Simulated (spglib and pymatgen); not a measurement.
# RbVH6SO9 structure problem

This cell was written in a non-standard basis with a shifted origin.

```xyz
36
Lattice="6.3005 10.1286 0.0000 4.2008 10.1286 6.4430 -2.0997 -10.1286 6.4430" Properties=species:S:1:pos:R:3 pbc="T T T"
H      6.8457    13.1432     6.0690
H      5.2368     9.4057     2.9249
H      4.3759     5.8040     9.3942
H      3.7751     4.8671     2.7026
H      2.6110     4.3414     0.4572
H      5.5729    10.8683     6.8737
H      4.8385     5.7716    10.8864
H      1.9730    -0.1972     7.1224
H      3.5147    -0.1972     6.6064
H      5.1103    10.8359     5.3816
H      2.2334     4.8671     3.2187
H      5.2028     8.0789     3.7560
O      2.8260     2.5385     8.7235
O      5.9177     5.8131     6.3744
O      4.8806     8.4830     2.9139
O      7.1679    13.5473     6.9111
O      2.9359     1.6077     3.9763
O      9.1653    16.0349     8.3704
O      6.1309    10.8774     3.4506
O      0.8223    -2.5258     7.5445
O      4.7716    10.9361     6.2952
O      4.7723     7.7001     7.4839
O      9.1126    16.8006     5.8487
O      6.0117     8.0465     5.4015
O      7.2762    12.7644     2.3411
O      2.6847    -0.7664     6.7191
O      3.9371     2.9822    10.8665
O      7.0840    10.9706     7.8975
O      5.1772     5.8718     9.9728
O      3.0633     4.2979     3.1059
Rb     6.2260     8.8193    10.1610
Rb     3.7228     3.7550     6.1070
S      5.9534     7.2625     6.6341
S      3.9954     2.1982     9.6339
V      2.9432     2.2073     2.4442
V      4.9046     7.2716     0.9378
```

### Question
Find the space group, the conventional cell and the occupied Wyckoff positions.

### Answer
Monoclinic, point group 2, Pearson symbol mP36; the primitive cell holds 36 atoms. Sites, in one of the equivalent choices of origin:

Space group P2₁ (No. 4); a = 6.3005 Å, b = 10.1286 Å, c = 6.7765 Å, α = 90.00°, β = 108.05°, γ = 90.00°

| atom | site | symmetry | x | y | z |
|---|---|---|---|---|---|
| Rb | 2a | 1 | 0.3035 | 0.1515 | 0.8146 |
| V | 2a | 1 | 0.3833 | 0.4987 | 0.6169 |
| H | 2a | 1 | 0.1902 | 0.5784 | 0.1795 |
| H | 2a | 1 | 0.2278 | 0.7094 | 0.3085 |
| H | 2a | 1 | 0.0298 | 0.3538 | 0.3044 |
| H | 2a | 1 | 0.8792 | 0.3506 | 0.0728 |
| H | 2a | 1 | 0.6893 | 0.2613 | 0.2629 |
| H | 2a | 1 | 0.4713 | 0.2613 | 0.3430 |
| S | 2a | 1 | 0.0778 | 0.9978 | 0.2672 |
| O | 2a | 1 | 0.0657 | 0.5410 | 0.6009 |
| O | 2a | 1 | 0.3105 | 0.0314 | 0.4085 |
| O | 2a | 1 | 0.5386 | 0.9395 | 0.1453 |
| O | 2a | 1 | 0.0233 | 0.0752 | 0.0759 |
| O | 2a | 1 | 0.3226 | 0.3639 | 0.4633 |
| O | 2a | 1 | 0.0587 | 0.8547 | 0.2269 |
| O | 2a | 1 | 0.2849 | 0.6183 | 0.3102 |
| O | 2a | 1 | 0.8727 | 0.3605 | 0.2146 |
| O | 2a | 1 | 0.5634 | 0.2051 | 0.2804 |

Structure: Materials Project mp-554329, relaxed with DFT. By spglib and pymatgen, symprec 0.01 Å.
